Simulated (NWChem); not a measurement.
C$_{2}$H$_{6}$O$_{2}$Si; SMILES C[SiH2]OC=O

```xyz
11

C     -0.2997     2.3954     0.0000
Si     0.5181     0.7107     0.0000
O     -0.7983    -0.4021     0.0000
C     -0.5471    -1.7197     0.0000
O      0.5536    -2.2175     0.0000
H      0.4566     3.1896     0.0000
H     -0.9295     2.5296     0.8863
H     -0.9295     2.5296    -0.8863
H      1.3362     0.5005    -1.2186
H      1.3362     0.5005     1.2186
H     -1.4846    -2.2966     0.0000
```
Atoms are numbered in this order, from 1.

Results from NWChem. All runs use the structure optimised with B3LYP/6-31G* (spherical d). B3LYP is NWChem's, with the RPA form of VWN correlation. Ions are spin-unrestricted doublets at the neutral geometry; other ion states weren't tried.

```json
[
 {"level": "B3LYP/def2-SVP", "−ε(HOMO) (eV)": "7.94"},
 {"level": "PBE/def2-SVP", "−ε(HOMO) (eV)": "[?]"},
 {"level": "r2SCAN/def2-SVP", "−ε(HOMO) (eV)": "6.94"}
]
```

Fill in the missing entries.


- PBE/def2-SVP, −ε(HOMO) (eV): 6.50
